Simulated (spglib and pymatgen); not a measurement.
DyTiGe: one structure

```cif
data_Dy2Ge2Ti2
_chemical_formula_sum 'Dy2 Ti2 Ge2'
_space_group_name_H-M_alt 'P4/nmm :1'
_space_group_IT_number 129
_space_group_name_Hall 'P 4ab 2ab -1ab'
_cell_length_a 4.03235
_cell_length_b 4.03235
_cell_length_c 7.72231
_cell_angle_alpha 90.000
_cell_angle_beta 90.000
_cell_angle_gamma 90.000
loop_
_space_group_symop_operation_xyz
  'x, y, z'
  '-y+1/2, x+1/2, z'
  '-x, -y, z'
  'y+1/2, -x+1/2, z'
  'x+1/2, -y+1/2, -z'
  '-y, -x, -z'
  '-x+1/2, y+1/2, -z'
  'y, x, -z'
  '-x+1/2, -y+1/2, -z'
  'y, -x, -z'
  'x+1/2, y+1/2, -z'
  '-y, x, -z'
  '-x, y, z'
  'y+1/2, x+1/2, z'
  'x, -y, z'
  '-y+1/2, -x+1/2, z'
loop_
_atom_site_label
_atom_site_type_symbol
_atom_site_symmetry_multiplicity
_atom_site_Wyckoff_symbol
_atom_site_fract_x
_atom_site_fract_y
_atom_site_fract_z
_atom_site_occupancy
Dy1 Dy 2 c 0.00000 0.50000 0.34781 1
Ti1 Ti 2 a 0.00000 0.00000 0.00000 1
Ge1 Ge 2 c 0.50000 0.00000 0.24247 1
```

**Question.** Which lines does a powder of this crystal give with Co Kα radiation (λ = 1.79026 Å)?

**Answer.** Simulated powder pattern, Co Kα, λ = 1.79026 Å (kinematic, ideal powder, no thermal factors, no anomalous dispersion; the 30 strongest lines at most, above 1 %, up to 2θ = 90°):

```csv
2θ (°),d (Å),I/Imax (%),hkl
13.31,7.722,15,(001)
26.81,3.861,15,(002)
29.01,3.574,23,(101)
36.59,2.851,75,(110)
37.44,2.789,100,(102)
39.10,2.675,66,(111)
40.70,2.574,29,(003)
45.94,2.294,69,(112)
48.73,2.170,26,(103)
52.72,2.016,61,(200)
54.63,1.951,2.7,(201)
55.87,1.911,13,(113)
60.11,1.787,7.3,(202)
61.29,1.756,6.6,(211)
61.87,1.741,13,(104)
66.44,1.634,40,(212)
68.10,1.599,6.8,(114)
68.66,1.587,25,(203)
74.61,1.477,15,(213)
76.72,1.442,29,(105)
77.79,1.426,20,(220)
79.36,1.402,1.1,(221)
84.03,1.337,3.1,(222)
85.06,1.324,1.4,(301)
85.57,1.318,11,(214)
88.13,1.287,1.2,(006)
89.17,1.275,14,(310)
89.68,1.269,9.6,(302)
```

The structure is the DFT-relaxed one (GGA, GGA+U or r2SCAN) of Materials Project entry mp-20626. By spglib and pymatgen, symprec 0.01 Å.
